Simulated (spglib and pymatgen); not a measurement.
```cif
data_C14Re4Sc10
_chemical_formula_sum 'Sc10 Re4 C14'
_space_group_name_H-M_alt 'Cmmm'
_space_group_IT_number 65
_space_group_name_Hall '-C 2 2'
_cell_length_a 7.78495
_cell_length_b 13.67753
_cell_length_c 3.22394
_cell_angle_alpha 90.000
_cell_angle_beta 90.000
_cell_angle_gamma 90.000
loop_
_atom_site_label
_atom_site_type_symbol
_atom_site_symmetry_multiplicity
_atom_site_Wyckoff_symbol
_atom_site_fract_x
_atom_site_fract_y
_atom_site_fract_z
_atom_site_occupancy
Sc1 Sc 8 q 0.21039 0.12817 0.50000 1
Sc2 Sc 2 b 0.00000 0.50000 0.00000 1
Re1 Re 4 i 0.00000 0.28491 0.00000 1
C1 C 2 a 0.00000 0.00000 0.00000 1
C2 C 4 e 0.25000 0.25000 0.00000 1
C3 C 4 g 0.17307 0.00000 0.00000 1
C4 C 4 j 0.50000 0.11910 0.50000 1
```

**Question.** Do the factor-group analysis of the Γ-point phonons.

**Answer.** Point group mmm, 14 atoms in the primitive cell, 42 modes. Γ = 5Ag + 5B1g + 2B2g + 3B3g + 2Au + 7B1u + 9B2u + 9B3u. Acoustic: B1u + B2u + B3u. IR active: 6B1u + 8B2u + 8B3u. Raman active: 5Ag + 5B1g + 2B2g + 3B3g. Silent: 2Au. (Labels as in phonopy's character tables, standard setting.)

Coordinates from mp-28767 of the Materials Project (computed, not measured). Worked out with spglib and pymatgen to 0.01 Å.
